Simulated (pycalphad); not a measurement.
An equivalent pycalphad script:

```python
from pycalphad import Database, equilibrium, calculate, variables as v
import numpy as np
db = Database('COST507.tdb')
comps = ['MG', 'AL', 'MN', 'VA']
phases = ['AL11MN4', 'AL12MN', 'AL4MN', 'AL6MN', 'AL8MN5_D810', 'ALMGMN_T', 'ALMG_BETA', 'ALMG_EPS', 'ALMG_GAMMA', 'BCC_A2', 'CBCC_A12', 'CUB_A13', 'FCC_A1', 'HCP_A3', 'LIQUID']
eq = equilibrium(db, comps, phases, {v.X('AL'): 0.0544, v.X('MN'): 0.038, v.T: np.arange(1650, 349, -50), v.P: 101325, v.N: 1}, output=['HM', 'SM'])
```

Computed with pycalphad from the COST 507 light-alloy database (1999), at 1 atm. No gas phase is included, though pure Mg would boil below 1650 K. The data set is of 1999 and partly superseded. Phase fractions are per mole of atoms. Kinetics are ignored, which matters at the lower temperatures.

Results at three of the temperatures:

```
T = 1450.00 K, P = 101325 Pa, N = 1 mol of atoms
G = -87031 J/mol, H = 44864 J/mol, S = 90.96 J/(mol K)  (SER reference)
chemical potentials (J/mol): Mg -85270, Al -113102, Mn -91784
phase             fraction      x(Mg)      x(Al)      x(Mn)
LIQUID              1.0000     0.9076     0.0544     0.0380
```

```
T = 1200.00 K, P = 101325 Pa, N = 1 mol of atoms
G = -65177 J/mol, H = 34844 J/mol, S = 83.35 J/(mol K)  (SER reference)
chemical potentials (J/mol): Mg -63502, Al -88934, Mn -71182
phase             fraction      x(Mg)      x(Al)      x(Mn)
LIQUID              0.9670     0.9385     0.0459     0.0157
CUB_A13             0.0330     0.0015     0.3050     0.6934
```

```
T = 1150.00 K, P = 101325 Pa, N = 1 mol of atoms
G = -61052 J/mol, H = 32834 J/mol, S = 81.64 J/(mol K)  (SER reference)
chemical potentials (J/mol): Mg -59356, Al -84416, Mn -68108
phase             fraction      x(Mg)      x(Al)      x(Mn)
LIQUID              0.9603     0.9451     0.0434     0.0115
CUB_A13             0.0397     0.0012     0.3204     0.6783
```

Changes of the phase set, refined by bisection:

```tsv
T (K)	phases above	phases below
1387.1	liquid	hcp + liquid
1230.0	hcp + liquid	β-Mn + hcp + liquid
1228.7	β-Mn + hcp + liquid	β-Mn + liquid
904.4	β-Mn + liquid	β-Mn + hcp + liquid
896.8	β-Mn + hcp + liquid	AL8MN5_D810 + hcp + liquid
889.2	AL8MN5_D810 + hcp + liquid	AL8MN5_D810 + hcp
491.5	AL8MN5_D810 + hcp	AL11MN4 + AL8MN5_D810 + hcp
```

Database names, with the compositions (at.%) that they take in these runs: AL8MN5_D810: Al 52-58 Mn 42-48; AL11MN4: Al 73 Mn 27. CUB_A13 is β-Mn.
